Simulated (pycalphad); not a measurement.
CALPHAD calculation (pycalphad, COST 507 light-alloy database (1999)), 1 atm. The database dates from 1999; later assessments differ in places, in temperatures and in the compounds included. Phase fractions are per mole of atoms.

Task: Give the equilibrium state of Sn-12.7Zn (at.%) at 127 °C.

Result: bct (Sn), fraction 0.876, with 0.38 Zn at.%; hcp (Zn), fraction 0.124, with 99.99 Zn at.%.
